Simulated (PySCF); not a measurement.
Gas-phase reaction: 2 BrCl + O2 = Br2 + 2 ClO

Method: PySCF energies plus ideal-gas RRHO corrections (1 bar). † marks an energy on the PBE0/def2-TZVP geometry and frequencies; other levels use their own. 6-31G* has spherical d functions here. Open shells (unrestricted): O2 (multiplicity 3), ClO (multiplicity 2, electronic degeneracy 4); the rest are closed-shell singlets. Spin-orbit splitting is ignored; it lowers the true energy and changes the entropy of ClO. B3LYP is the form with VWN-RPA correlation. Br: all electrons, no relativistic terms. The harmonic model lacks anharmonicity and excited electronic states, which grow with temperature; levels with a mode under 35 cm⁻¹ are left out.

| level | ΔE electronic, kJ | ΔH°(298 K), kJ | ΔS°(298 K), J/K | ΔG°(2500 K), kJ |
|---|---|---|---|---|
| B3LYP/6-31G* | 227 | 224 | 14 | 183 |
| B3LYP/def2-TZVP† | 202 | 199 | 14 | 160 |
| BLYP/def2-TZVP† | 191 | 188 | 14 | 149 |
| M06-2X/def2-TZVP† | 224 | 221 | 14 | 182 |
| PBE0/def2-QZVP† | 208 | 205 | 14 | 166 |
| PBE0/def2-SVP† | 260 | 257 | 14 | 218 |
| PBE0/def2-TZVP | 212 | 209 | 14 | 170 |
| r2SCAN/def2-TZVP† | 206 | 203 | 14 | 164 |
| LDA/def2-TZVP† | 211 | 208 | 14 | 169 |
ΔH° is lowest at BLYP/def2-TZVP† and highest at PBE0/def2-SVP†. No reference value is set beside these.
